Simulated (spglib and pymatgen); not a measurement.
This cell was written in a non-standard basis with a shifted origin.

```
CELL_PARAMETERS angstrom
      7.86332     0.00000    -7.02781
      0.00000     7.86332    -7.02781
      0.00000     7.86332     0.00000
ATOMIC_POSITIONS crystal
  Ba 0.06522 0.94987 0.59644
  C  0.74420 0.03074 0.19455
  C  0.74420 0.51104 0.35629
  C  0.38624 0.38870 0.83659
  C  0.38624 0.86900 0.35629
  C  0.38624 0.38870 0.47863
  C  0.74420 0.51104 0.71425
  C  0.38624 0.86900 0.99833
  C  0.74420 0.03074 0.83659
  N  0.85006 0.40214 0.35933
  N  0.28038 0.97182 0.78965
  N  0.28038 0.49760 0.26387
  N  0.28038 0.97182 0.35933
  N  0.85006 0.92792 0.83355
  N  0.85006 0.40214 0.92901
  N  0.85006 0.92792 0.40323
  N  0.28038 0.49760 0.83355
  Pt 0.56522 0.20692 0.83939
  Pt 0.56522 0.69282 0.35349
  Rb 0.06522 0.44987 0.59644
  Rb 0.56522 0.94987 0.59644
```

Task: What is the symmetry of this crystal? Give space group, standard cell and sites.

Result: Tetragonal, point group 4/mmm, Pearson symbol tP21; the primitive cell holds 21 atoms. Sites, in one of the equivalent choices of origin:

Space group P4/mmm (No. 123); a = 7.8633 Å, b = 7.8633 Å, c = 7.0278 Å, α = 90.00°, β = 90.00°, γ = 90.00°

| atom | site | symmetry | x | y | z |
|---|---|---|---|---|---|
| Rb | 2e | mmm. | 0.0000 | 0.5000 | 0.5000 |
| Ba | 1c | 4/mmm | 0.5000 | 0.5000 | 0.0000 |
| Pt | 2g | 4mm | 0.0000 | 0.0000 | 0.2429 |
| C | 8r | ..m | 0.1790 | 0.1790 | 0.2401 |
| N | 8r | ..m | 0.2848 | 0.2848 | 0.2371 |

Coordinates from mp-637582 of the Materials Project (computed, not measured). Analysis: spglib and pymatgen, 0.01 Å.
